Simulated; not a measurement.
DFT, PBE, plane waves, the program's default PAW files: K2PtBr4, supercell, atoms displaced (from the phase in space group 123, mp-27243) (K4Br8Pt2), 14 atoms. Basis and mesh were picked for this test and aren't claimed converged.

```yaml
cell: 7.41, 7.41, 8.73 Å; 90, 90, 90°
distance_to_the_nearest_atom: 2.41 to 3.36 Å
task: single point
k mesh: 4×4×2
hamiltonian.xc: pbe
kind_of_files: paw
scf.occupations.method: fermi_dirac
scf.occupations.width: 0.05 eV
output.forces: true
binding of workers (--pin): off
k-point pools (--kpoint-pools): 1
memory maximum (--max-ram): 8GiB
accuracy: medium (default)
basis.precision: auto (default)
basis.xc_grid: 2 (default)
scf.eigensolver.kind: auto (default)
scf.mixing.algorithm: auto (default)
scf.mixing.preconditioner: auto (default)
scf.convergence.dr2_threshold: 4.78792e-07 (default)
scf.lower_state_search: light (default)
k-points after symmetry: 20
bands_at_the_start: 78
electrons: 128
plane waves at Γ: 9373
cutoff (eV): 420
FFT grid: 50×50×60
symmetry_operations: 1
```

One run each. The counts of a restarted run leave out the earlier run.

All on 4 threads. Base settings, kept where nothing else is said: earlier_run = none (default) (scf.initial_density.chi_scale, scf.initial_density.normalization, checkpoint.read, checkpoint.density_extrapolation, kpoints.initial_grid not set). The settings tried:
- checkpoint.read = first.ck, earlier_run = first_atom_moved_ang=0 orbitals_saved=false kpoints.mp_grid.grid=2×2×1
- kpoints.initial_grid = auto
- checkpoint.read = first.ck, earlier_run = first_atom_moved_ang=0.1 orbitals_saved=false, checkpoint.density_extrapolation = follow_atoms
- checkpoint.read = first.ck, earlier_run = first_atom_moved_ang=0.1 orbitals_saved=false, checkpoint.density_extrapolation = none
- checkpoint.read = first.ck, earlier_run = first_atom_moved_ang=0 orbitals_saved=true scf.convergence.dr2_threshold=0.001
- scf.initial_density.chi_scale = 0, scf.initial_density.normalization = cell
- checkpoint.read = first.ck, earlier_run = first_atom_moved_ang=0 orbitals_saved=false scf.convergence.dr2_threshold=0.001
- checkpoint.read = first.ck, earlier_run = first_atom_moved_ang=0.03 orbitals_saved=true, checkpoint.density_extrapolation = none
- checkpoint.read = first.ck, earlier_run = first_atom_moved_ang=0.03 orbitals_saved=false
- checkpoint.read = first.ck, earlier_run = first_atom_moved_ang=0 orbitals_saved=false hamiltonian.xc=lda
- the base settings
- checkpoint.read = first.ck, earlier_run = first_atom_moved_ang=0.3 orbitals_saved=false
- scf.initial_density.chi_scale = 0.1
- checkpoint.read = first.ck, earlier_run = first_atom_moved_ang=0.1 orbitals_saved=false

Task: Name the extremes by SCF iterations (all cycles of the run, searches included): fewest, most, and any that don't converge.

Result: Fewest SCF iterations (all cycles of the run, searches included), with those close behind: checkpoint.read = first.ck, earlier_run = first_atom_moved_ang=0 orbitals_saved=false scf.convergence.dr2_threshold=0.001 (3); checkpoint.read = first.ck, earlier_run = first_atom_moved_ang=0 orbitals_saved=true scf.convergence.dr2_threshold=0.001 (3); checkpoint.read = first.ck, earlier_run = first_atom_moved_ang=0.03 orbitals_saved=false (6). Most among those that reach the base run's result: kpoints.initial_grid = auto (14); checkpoint.read = first.ck, earlier_run = first_atom_moved_ang=0.1 orbitals_saved=false, checkpoint.density_extrapolation = none (11). All converged.

```json
[
 {"setting": "checkpoint.read = first.ck, earlier_run = first_atom_moved_ang=0 orbitals_saved=false scf.convergence.dr2_threshold=0.001", "SCF iterations (all cycles of the run, searches included)": "3", "applications of H to a band": "20360", "end": "converged"},
 {"setting": "checkpoint.read = first.ck, earlier_run = first_atom_moved_ang=0 orbitals_saved=true scf.convergence.dr2_threshold=0.001", "SCF iterations (all cycles of the run, searches included)": "3", "applications of H to a band": "11640", "end": "converged"},
 {"setting": "checkpoint.read = first.ck, earlier_run = first_atom_moved_ang=0.03 orbitals_saved=false", "SCF iterations (all cycles of the run, searches included)": "6", "applications of H to a band": "26208", "end": "converged"},
 {"setting": "checkpoint.read = first.ck, earlier_run = first_atom_moved_ang=0.1 orbitals_saved=false", "SCF iterations (all cycles of the run, searches included)": "7", "applications of H to a band": "27346", "end": "converged"},
 {"setting": "checkpoint.read = first.ck, earlier_run = first_atom_moved_ang=0.1 orbitals_saved=false, checkpoint.density_extrapolation = follow_atoms", "SCF iterations (all cycles of the run, searches included)": "7", "applications of H to a band": "27346", "end": "converged"},
 {"setting": "checkpoint.read = first.ck, earlier_run = first_atom_moved_ang=0 orbitals_saved=false kpoints.mp_grid.grid=2×2×1", "SCF iterations (all cycles of the run, searches included)": "7", "applications of H to a band": "28526", "end": "converged"},
 {"setting": "the base settings", "SCF iterations (all cycles of the run, searches included)": "8", "applications of H to a band": "30657", "end": "converged"},
 {"setting": "checkpoint.read = first.ck, earlier_run = first_atom_moved_ang=0.3 orbitals_saved=false", "SCF iterations (all cycles of the run, searches included)": "8", "applications of H to a band": "31100", "end": "converged"},
 {"setting": "checkpoint.read = first.ck, earlier_run = first_atom_moved_ang=0 orbitals_saved=false hamiltonian.xc=lda", "SCF iterations (all cycles of the run, searches included)": "8", "applications of H to a band": "28521", "end": "converged"},
 {"setting": "scf.initial_density.chi_scale = 0, scf.initial_density.normalization = cell", "SCF iterations (all cycles of the run, searches included)": "9", "applications of H to a band": "30323", "end": "converged"},
 {"setting": "scf.initial_density.chi_scale = 0.1", "SCF iterations (all cycles of the run, searches included)": "10", "applications of H to a band": "34958", "end": "converged"},
 {"setting": "checkpoint.read = first.ck, earlier_run = first_atom_moved_ang=0.03 orbitals_saved=true, checkpoint.density_extrapolation = none", "SCF iterations (all cycles of the run, searches included)": "10", "applications of H to a band": "36120", "end": "converged"},
 {"setting": "checkpoint.read = first.ck, earlier_run = first_atom_moved_ang=0.1 orbitals_saved=false, checkpoint.density_extrapolation = none", "SCF iterations (all cycles of the run, searches included)": "11", "applications of H to a band": "36704", "end": "converged"},
 {"setting": "kpoints.initial_grid = auto", "SCF iterations (all cycles of the run, searches included)": "14", "applications of H to a band": "31640", "end": "converged"}
]
```

Keys are those of the program.
